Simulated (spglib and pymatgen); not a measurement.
```cif
data_Ba8Bi4In4Se20
_chemical_formula_sum 'Ba8 In4 Bi4 Se20'
_space_group_name_H-M_alt 'Cmc21'
_space_group_IT_number 36
_space_group_name_Hall 'C 2c -2'
_cell_length_a 4.37907
_cell_length_b 19.45535
_cell_length_c 13.42813
_cell_angle_alpha 90.000
_cell_angle_beta 90.000
_cell_angle_gamma 90.000
loop_
_atom_site_label
_atom_site_type_symbol
_atom_site_symmetry_multiplicity
_atom_site_Wyckoff_symbol
_atom_site_fract_x
_atom_site_fract_y
_atom_site_fract_z
_atom_site_occupancy
Ba1 Ba 4 a 0.00000 0.38680 0.35410 1
Ba2 Ba 4 a 0.00000 0.62810 0.48020 1
In1 In 4 a 0.00000 0.05920 0.11170 1
Bi1 Bi 4 a 0.00000 0.71730 0.19100 1
Se1 Se 4 a 0.00000 0.21650 0.33640 1
Se2 Se 4 a 0.00000 0.00340 0.44250 1
Se3 Se 4 a 0.00000 0.54590 0.22390 1
Se4 Se 4 a 0.00000 0.14180 0.66980 1
Se5 Se 4 a 0.00000 0.18750 0.03590 1
```

Problem. With the formal charges Ba +2, In +3, Bi +3, Se -2, give the electrostatic site potentials and the Ewald energy per formula unit.

Solution. Ewald energy -179.26 eV per Ba2InBiSe5 (-17296 kJ/mol). Potentials: Ba (4a at 0.000, 0.387, 0.354) -15.80 V, Ba (4a at 0.000, 0.628, 0.480) -16.65 V, In (4a) -22.36 V, Bi (4a) -21.25 V, Se (4a at 0.000, 0.217, 0.336) 15.83 V, Se (4a at 0.000, 0.003, 0.442) 15.11 V, Se (4a at 0.000, 0.546, 0.224) 17.03 V, Se (4a at 0.000, 0.142, 0.670) 15.03 V, Se (4a at 0.000, 0.188, 0.036) 18.40 V (zero of potential: the cell average). This is the point-charge term alone, without repulsion, polarisation or covalency.

Structure: Materials Project mp-1105202, relaxed with DFT. Worked out with spglib and pymatgen to 0.01 Å.
